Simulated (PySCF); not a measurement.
Mo(NH)(S)(F)(NH2) (FH3MoN2S), SMILES [NH]=[Mo]([NH2])([F])=[S], multiplicity 1. Coordinates come from a PBE0-D3(BJ)/def2-SVP optimisation. The multiplicity is an assumed one; no other spin state was optimised. The structure was generated by enumeration; whether it is a known compound was not checked. The def2 effective core potentials stand for the cores of Mo; spin–orbit coupling is left out. The values are those of a single conformer.

Computed equilibrium geometry at PBE0-D3(BJ)/def2-SVP (PySCF confirms it by a frequency run) as a Z-matrix (one conformer of several):
```
Mo
N 1 1.7108
H 2 1.0192 1 153.45
F 1 1.8576 2 109.64 3 -116.41
N 1 1.9074 2 104.80 3 123.86
H 5 1.0158 1 124.33 2 11.13
H 5 1.0174 6 111.62 1 167.45
S 1 2.1170 2 110.57 3 6.52
```
